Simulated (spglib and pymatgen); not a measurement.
Space group I4/mmm (No. 139); a = 4.1580 Å, b = 4.1580 Å, c = 9.4925 Å, α = 90.00°, β = 90.00°, γ = 90.00°

```json
[
 {"atom": "Ho", "site": "2a", "symmetry": "4/mmm", "x": "0.0000", "y": "0.0000", "z": "0.0000"},
 {"atom": "Si", "site": "4e", "symmetry": "4mm", "x": "0.0000", "y": "0.0000", "z": "0.3681"},
 {"atom": "Ru", "site": "4d", "symmetry": "-4m2", "x": "0.0000", "y": "0.5000", "z": "0.2500"}
]
```

### Question
What layers does a cut along (001) meet, and what is the surface unit cell?

### Answer
Surface mesh 4.158 Å × 4.158 Å, angle 90.0°, area 17.29 Å². The stacking repeats (up to a lateral shift) every 4.746 Å. Layers (atoms within 0.1 Å grouped), per mesh:

```json
[
 {"layer": "1", "height (Å)": "0.00", "atoms": "Si", "gap to next (Å)": "1.12"},
 {"layer": "2", "height (Å)": "1.12", "atoms": "Ru2", "gap to next (Å)": "1.12"},
 {"layer": "3", "height (Å)": "2.24", "atoms": "Si", "gap to next (Å)": "1.25"},
 {"layer": "4", "height (Å)": "3.49", "atoms": "Ho", "gap to next (Å)": "1.25"}
]
```

The structure is the DFT-relaxed one (GGA, GGA+U or r2SCAN) of Materials Project entry mp-5720. By spglib and pymatgen, symprec 0.01 Å.
